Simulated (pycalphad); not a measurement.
CALPHAD calculation (pycalphad, COST 507 light-alloy database (1999)), 1 atm. The database dates from 1999; later assessments differ in places, in temperatures and in the compounds included. Phase fractions are per mole of atoms.

Question: Give the equilibrium state of Al-39.07W (wt.%) at 1010 K.

Answer: AL5W, fraction 0.515, with 57.7 W wt.%; liquid, fraction 0.485, with 0.34 W wt.%.

Question: Give the equilibrium state of Al-39.07W (wt.%) at 1170 K.

Answer: liquid, fraction 0.579, with 2.0 W wt.%; AL4W, fraction 0.421, with 63.0 W wt.%.

Database names, with the compositions (at.%) that they take in these runs: AL4W: Al 80 W 20; AL5W: Al 83 W 17.
